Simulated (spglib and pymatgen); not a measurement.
## ZnFe2(SeO3)4 structure problem

Given:

```cif
data_Fe4O24Se8Zn2
_chemical_formula_sum 'Zn2 Fe4 Se8 O24'
_space_group_name_H-M_alt 'P 1'
_space_group_IT_number 1
_cell_length_a 8.33686
_cell_length_b 8.18854
_cell_length_c 8.19255
_cell_angle_alpha 90.000
_cell_angle_beta 92.240
_cell_angle_gamma 90.000
loop_
_space_group_symop_operation_xyz
  'x, y, z'
loop_
_atom_site_label
_atom_site_type_symbol
_atom_site_fract_x
_atom_site_fract_y
_atom_site_fract_z
_atom_site_occupancy
Zn1 Zn 0.83690 0.39850 0.34450 1
Zn2 Zn 0.83690 0.60150 0.84450 1
Fe1 Fe 0.99980 0.23940 0.75040 1
Fe2 Fe 0.99980 0.76060 0.25040 1
Fe3 Fe 0.49150 0.26010 0.24390 1
Fe4 Fe 0.49150 0.73990 0.74390 1
Se1 Se 0.80880 0.90450 0.54980 1
Se2 Se 0.80880 0.09550 0.04980 1
Se3 Se 0.17940 0.42810 0.45070 1
Se4 Se 0.17940 0.57190 0.95070 1
Se5 Se 0.58540 0.67550 0.16710 1
Se6 Se 0.58540 0.32450 0.66710 1
Se7 Se 0.31990 0.94300 0.41920 1
Se8 Se 0.31990 0.05700 0.91920 1
O1 O 0.88050 0.03660 0.69830 1
O2 O 0.88050 0.96340 0.19830 1
O3 O 0.01230 0.69030 0.00940 1
O4 O 0.01230 0.30970 0.50940 1
O5 O 0.22400 0.83820 0.25700 1
O6 O 0.22400 0.16180 0.75700 1
O7 O 0.63310 0.33350 0.45960 1
O8 O 0.63310 0.66650 0.95960 1
O9 O 0.73100 0.24830 0.17680 1
O10 O 0.73100 0.75170 0.67680 1
O11 O 0.98020 0.80750 0.49100 1
O12 O 0.98020 0.19250 0.99100 1
O13 O 0.42140 0.78110 0.51260 1
O14 O 0.42140 0.21890 0.01260 1
O15 O 0.77370 0.37350 0.75830 1
O16 O 0.77370 0.62650 0.25830 1
O17 O 0.27850 0.28070 0.34840 1
O18 O 0.27850 0.71930 0.84840 1
O19 O 0.47890 0.02740 0.31570 1
O20 O 0.47890 0.97260 0.81570 1
O21 O 0.06150 0.51760 0.29370 1
O22 O 0.06150 0.48240 0.79370 1
O23 O 0.47730 0.49700 0.69420 1
O24 O 0.47730 0.50300 0.19420 1
```

### Question
Determine the space group and list the independent atoms.

### Answer
Monoclinic, point group m, Pearson symbol mP38; the primitive cell holds 38 atoms. Sites, in one of the equivalent choices of origin:

Space group Pc (No. 7); a = 8.337 Å, b = 8.189 Å, c = 8.193 Å, α = 90.00°, β = 92.24°, γ = 90.00°

| atom | site | symmetry | x | y | z |
|---|---|---|---|---|---|
| Zn | 2a | 1 | 0.8369 | 0.3985 | 0.3445 |
| Fe | 2a | 1 | 0.9998 | 0.2394 | 0.7504 |
| Fe | 2a | 1 | 0.4915 | 0.2601 | 0.2439 |
| Se | 2a | 1 | 0.8088 | 0.0955 | 0.0498 |
| Se | 2a | 1 | 0.1794 | 0.4281 | 0.4507 |
| Se | 2a | 1 | 0.5854 | 0.6755 | 0.1671 |
| Se | 2a | 1 | 0.3199 | 0.0570 | 0.9192 |
| O | 2a | 1 | 0.8805 | 0.0366 | 0.6983 |
| O | 2a | 1 | 0.0123 | 0.6903 | 0.0094 |
| O | 2a | 1 | 0.2240 | 0.1618 | 0.7570 |
| O | 2a | 1 | 0.6331 | 0.3335 | 0.4596 |
| O | 2a | 1 | 0.7310 | 0.2483 | 0.1768 |
| O | 2a | 1 | 0.9802 | 0.1925 | 0.9910 |
| O | 2a | 1 | 0.4214 | 0.2189 | 0.0126 |
| O | 2a | 1 | 0.7737 | 0.6265 | 0.2583 |
| O | 2a | 1 | 0.2785 | 0.2807 | 0.3484 |
| O | 2a | 1 | 0.4789 | 0.0274 | 0.3157 |
| O | 2a | 1 | 0.0615 | 0.5176 | 0.2937 |
| O | 2a | 1 | 0.4773 | 0.5030 | 0.1942 |

Structure: Materials Project mp-558345, relaxed with DFT. Analysis: spglib and pymatgen, 0.01 Å.
